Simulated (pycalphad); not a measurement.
Source of the numbers: pycalphad with the COST 507 light-alloy database (1999); pressure 1 atm. These are 1990s assessments: newer ones move some temperatures and phases. The system is extrapolated from its subsystems; higher-order compounds may be missing. Amounts are mole fractions of atoms. Diffusion is slow at the low end, where real alloys seldom reach equilibrium.

**Question.** Give the equilibrium state of Mg-1.108Zn-1.462Cu-3.104Al (wt.%) at 710 K.

**Answer.** hcp, fraction 0.982, with 1.0 Zn, 0.01 Cu, 2.5 Al wt.%; LAVES_C36, fraction 0.018, with 3.6 Zn, 52.3 Cu, 23.0 Al wt.%.

**Question.** Give the equilibrium state of Mg-1.108Zn-1.462Cu-3.104Al (wt.%) at 410 K.

**Answer.** hcp, fraction 0.957, with 1.1 Zn, <0.01 Cu, 0.97 Al wt.%; TAU, fraction 0.037, with 1.5 Zn, 25.7 Cu, 41.4 Al wt.%; QPHASE, fraction 0.006, with no Zn, 36.3 Cu, 36.0 Al wt.%.

Database names, with the compositions (at.%) that they take in these runs: LAVES_C36: Al 32-35 Mg 33 Cu 29-32 Zn 2; QPHASE: Al 44 Mg 37 Cu 19; TAU: Al 47 Mg 40 Cu 12 Zn 0. An entry "none" or "no" means that the model of the phase leaves that element out.
